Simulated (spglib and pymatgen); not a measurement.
Space group R-3m, hexagonal axes (No. 166); a = b = 4.2774 Å, c = 31.2757 Å, α = β = 90.00°, γ = 120.00°

| atom | site | symmetry | x | y | z |
|---|---|---|---|---|---|
| Bi | 6c | 3m | 0.0000 | 0.0000 | 0.3888 |
| Te | 6c | 3m | 0.0000 | 0.0000 | 0.2211 |
| S | 3a | -3m | 0.0000 | 0.0000 | 0.0000 |

**Question.** Compute the powder pattern for Mo Kα radiation (λ = 0.71073 Å).

**Answer.** Simulated powder pattern, Mo Kα, λ = 0.71073 Å (kinematic, ideal powder, no thermal factors, no anomalous dispersion; the 30 strongest lines at most, above 1 %, up to 2θ = 45°):

```json
[
 {"2θ (°)": "3.91", "d (Å)": "10.425", "I/Imax (%)": "15", "hkl": "(0003)"},
 {"2θ (°)": "7.82", "d (Å)": "5.213", "I/Imax (%)": "22", "hkl": "(0006)"},
 {"2θ (°)": "11.09", "d (Å)": "3.679", "I/Imax (%)": "20", "hkl": "(1 0 -1 1)"},
 {"2θ (°)": "11.32", "d (Å)": "3.605", "I/Imax (%)": "5.6", "hkl": "(0 1 -1 2)"},
 {"2θ (°)": "12.19", "d (Å)": "3.348", "I/Imax (%)": "8.2", "hkl": "(1 0 -1 4)"},
 {"2θ (°)": "12.80", "d (Å)": "3.187", "I/Imax (%)": "100", "hkl": "(0 1 -1 5)"},
 {"2θ (°)": "14.32", "d (Å)": "2.852", "I/Imax (%)": "15", "hkl": "(1 0 -1 7)"},
 {"2θ (°)": "15.19", "d (Å)": "2.689", "I/Imax (%)": "25", "hkl": "(0 1 -1 8)"},
 {"2θ (°)": "17.10", "d (Å)": "2.390", "I/Imax (%)": "21", "hkl": "(1 0 -1 10)"},
 {"2θ (°)": "18.13", "d (Å)": "2.255", "I/Imax (%)": "7.4", "hkl": "(0 1 -1 11)"},
 {"2θ (°)": "19.13", "d (Å)": "2.139", "I/Imax (%)": "45", "hkl": "(1 1 -2 0)"},
 {"2θ (°)": "20.29", "d (Å)": "2.018", "I/Imax (%)": "29", "hkl": "(1 0 -1 13)"},
 {"2θ (°)": "20.69", "d (Å)": "1.979", "I/Imax (%)": "13", "hkl": "(1 1 -2 6)"},
 {"2θ (°)": "23.09", "d (Å)": "1.776", "I/Imax (%)": "21", "hkl": "(2 0 -2 5)"},
 {"2θ (°)": "23.60", "d (Å)": "1.738", "I/Imax (%)": "8.5", "hkl": "(0 0 0 18)"},
 {"2θ (°)": "24.52", "d (Å)": "1.674", "I/Imax (%)": "7.0", "hkl": "(2 0 -2 8)"},
 {"2θ (°)": "24.82", "d (Å)": "1.653", "I/Imax (%)": "9.5", "hkl": "(1 1 -2 12)"},
 {"2θ (°)": "25.77", "d (Å)": "1.594", "I/Imax (%)": "7.0", "hkl": "(0 2 -2 10)"},
 {"2θ (°)": "28.03", "d (Å)": "1.468", "I/Imax (%)": "12", "hkl": "(0 2 -2 13)"},
 {"2θ (°)": "30.15", "d (Å)": "1.366", "I/Imax (%)": "20", "hkl": "(1 2 -3 5)"},
 {"2θ (°)": "30.56", "d (Å)": "1.349", "I/Imax (%)": "24", "hkl": "(1 1 -2 18)"},
 {"2θ (°)": "31.28", "d (Å)": "1.318", "I/Imax (%)": "6.8", "hkl": "(1 2 -3 8)"},
 {"2θ (°)": "32.29", "d (Å)": "1.278", "I/Imax (%)": "7.1", "hkl": "(2 1 -3 10)"},
 {"2θ (°)": "32.33", "d (Å)": "1.277", "I/Imax (%)": "8.4", "hkl": "(0 1 -1 23)"},
 {"2θ (°)": "33.45", "d (Å)": "1.235", "I/Imax (%)": "9.1", "hkl": "(3 0 -3 0)"},
 {"2θ (°)": "34.16", "d (Å)": "1.210", "I/Imax (%)": "13", "hkl": "(2 1 -3 13)"},
 {"2θ (°)": "38.82", "d (Å)": "1.069", "I/Imax (%)": "7.9", "hkl": "(2 2 -4 0)+(1 0 -1 28)"},
 {"2θ (°)": "41.04", "d (Å)": "1.014", "I/Imax (%)": "7.4", "hkl": "(3 1 -4 5)"},
 {"2θ (°)": "41.35", "d (Å)": "1.007", "I/Imax (%)": "9.1", "hkl": "(3 0 -3 18)+(0 3 -3 18)"},
 {"2θ (°)": "42.73", "d (Å)": "0.975", "I/Imax (%)": "6.8", "hkl": "(1 2 -3 23)"}
]
```

The structure is the DFT-relaxed one (GGA, GGA+U or r2SCAN) of Materials Project entry mp-27910. (spglib and pymatgen; tolerance 0.01 Å.)
